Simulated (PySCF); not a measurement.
AlF, charge +1, doublet, at a GFN2-xTB geometry (such geometries of metal compounds can be far from the true shape) (a state made from the parent by changing its charge; the spin is typed, not shown lowest). Base run: M062X/cc-pVDZ (PySCF).

PySCF was given this input:
```python
from pyscf import gto, scf, dft, solvent

mol = gto.M(
    atom='''
Al   -0.000000   -0.000000   -0.660228
F     0.000000    0.000000    0.953663
''',
    basis='cc-pvdz',
    charge=1,
    spin=1,
    verbose=4,
)

mf = dft.UKS(mol)
mf.xc = 'm062x'
mf.kernel()
mf.analyze()
```

Variants of this job, named by their change:

```csv
change,ΔE vs base (kJ/mol)
base,0.00
model = IEF-PCM; solvent = dichloromethane,-311.9
model = ddCOSMO; solvent = n-hexane,-142.3
model = COSMO; solvent = n-hexane,-129.6
model = IEF-PCM; solvent = n-hexane; vdw_scale = 1.0,-208.4
model = IEF-PCM; solvent = n-hexane; vdw_scale = 1.4,-132.8
model = IEF-PCM; solvent = 2-propanol,-334.5
model = C-PCM; solvent = n-hexane,-164.3
model = IEF-PCM; solvent = chloroform,-274.9
model = IEF-PCM; solvent = methanol,-342.5
model = IEF-PCM; solvent = n-hexane; vdw_scale = 1.1,-180.7
model = SS(V)PE; solvent = n-hexane,-160.0
```

The base is the gas phase, so ΔE is the electrostatic part of solvation at a fixed geometry, without cavity and dispersion terms.

Open shells are given as the SCF converged; they aren't shown to be the lowest states, and a large step between rows can be another state.
